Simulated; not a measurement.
# Be20Pd3Co (Co on 25 % of the Pd sites, one arrangement): which shell does photoemission see at 21.2 and 150 eV? (PBE)

The valence band of Be20Pd3Co (Co on 25 % of the Pd sites, one arrangement) mixes several shells. Work out by hand which one leads the spectrum's area at each photon energy.

Filled states come from the projected DOS of the program (PBE, plane waves); cross sections σ and asymmetry parameters β are those of free atoms in a Dirac–Hartree–Slater calculation. A shell's area is states × σ × angular factor, which is 1 − β·P₂(cos θ)/2 for unpolarised light, with θ = 54.7° from the beam and P₂ = 0.001.

**At 21.2 eV** (states counted from 11.2 eV below the zero; other shells add 6.1 to the products' sum of 107):

| shell | filled states a cell | cross section (Mb an electron) | β | angular factor | product | share by hand (%) | share in the simulated spectrum (%) |
| --- | --- | --- | --- | --- | --- | --- | --- |
| Be 2s | 24.91 | 0.697 | 2.00 | 1.00 | 17.4 | 16 | 16 |
| Co 3d | 8.30 | 0.697 | -0.20 | 1.00 | 5.78 | 5 | 5 |
| Pd 4d | 28.47 | 2.72 | -0.03 | 1.00 | 77.4 | 73 | 73 |

**At 150 eV** (states counted from 12.1 eV below the zero; other shells add 0.045 to the products' sum of 5.08):

```
shell  filled states a cell  cross section (Mb an electron)      β  angular factor  product  share by hand (%)  share in the simulated spectrum (%)
Be 2s                 24.91                          0.0212   2.00            1.00    0.527                 10                                   10
Co 3d                  8.30                           0.416   0.98            1.00     3.45                 68                                   68
Pd 4d                 28.47                           0.037  -0.27            1.00     1.05                 21                                   21
```

Pd 4d leads at 21.2 eV and Co 3d at 150 eV. Between the two energies σ of Pd 4d changes by a factor 0.014 and that of Co 3d by 0.60, so their ratio moves 44-fold in favour of the second. The simulated spectrum uses the same rule on the energy-resolved DOS, so the two share columns agree within a few points.

Only crystals where the two columns agree within 4 points and the lead is clear are worked in this form. Free-atom cross sections ignore the solid's final states, no escape depth or background enters, and the count of states a shell hangs on the projection.

What the underlying runs cost (PBE, spin-polarised, Be20CoPd3, 24 atoms, k-mesh 6×6×6, cutoff 420 eV), all on 4 threads of Arm Neoverse V1, shared host:

| run | wall time |
| --- | --- |
| relaxation of atoms | 81 s |
| SCF, states at listed k-points, fields at the nuclei and DOS | 88 s |

[Logs are printed without paths, hosts, clocks, repeated set-up lines and the standing remarks that a program may print on its own settings, such as how far it seeks lower states.]
